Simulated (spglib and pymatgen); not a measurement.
# LaCu5Sn: one structure

Consider the following.

```
LaCu5Sn
1.0
    8.35088     0.00000     0.00000
    0.00000     5.06094     0.00000
    0.00000     0.00000    10.64655
La Cu Sn
4 20 4
Direct
  0.25595   0.25000   0.55931
  0.74405   0.75000   0.44069
  0.24405   0.75000   0.05931
  0.75595   0.25000   0.94069
  0.32204   0.25000   0.24396
  0.67796   0.75000   0.75604
  0.17796   0.75000   0.74396
  0.82204   0.25000   0.25604
  0.06983   0.00074   0.31200
  0.93017   0.99926   0.68800
  0.43017   0.99926   0.81200
  0.56983   0.00074   0.18800
  0.56983   0.49926   0.18800
  0.43017   0.50074   0.81200
  0.93017   0.50074   0.68800
  0.06983   0.49926   0.31200
  0.42070   0.25000   0.01609
  0.57930   0.75000   0.98391
  0.07930   0.75000   0.51609
  0.92070   0.25000   0.48391
  0.06555   0.25000   0.10828
  0.93445   0.75000   0.89172
  0.43445   0.75000   0.60828
  0.56555   0.25000   0.39172
  0.14103   0.25000   0.86090
  0.85897   0.75000   0.13910
  0.35897   0.75000   0.36090
  0.64103   0.25000   0.63910
```

Task: Find the space group, the conventional cell and the occupied Wyckoff positions.

Result: Orthorhombic, point group mmm, Pearson symbol oP28; the primitive cell holds 28 atoms. Sites, in one of the equivalent choices of origin:

Space group Pnma (No. 62); a = 8.3509 Å, b = 5.0609 Å, c = 10.6466 Å, α = 90.00°, β = 90.00°, γ = 90.00°

| atom | site | symmetry | x | y | z |
|---|---|---|---|---|---|
| La | 4c | .m. | 0.2440 | 0.7500 | 0.0593 |
| Cu | 4c | .m. | 0.3220 | 0.2500 | 0.2440 |
| Cu | 8d | 1 | 0.0698 | 0.0007 | 0.3120 |
| Cu | 4c | .m. | 0.4207 | 0.2500 | 0.0161 |
| Cu | 4c | .m. | 0.0655 | 0.2500 | 0.1083 |
| Sn | 4c | .m. | 0.1410 | 0.2500 | 0.8609 |

Structure: Materials Project mp-1211431, relaxed with DFT. (spglib and pymatgen; tolerance 0.01 Å.)
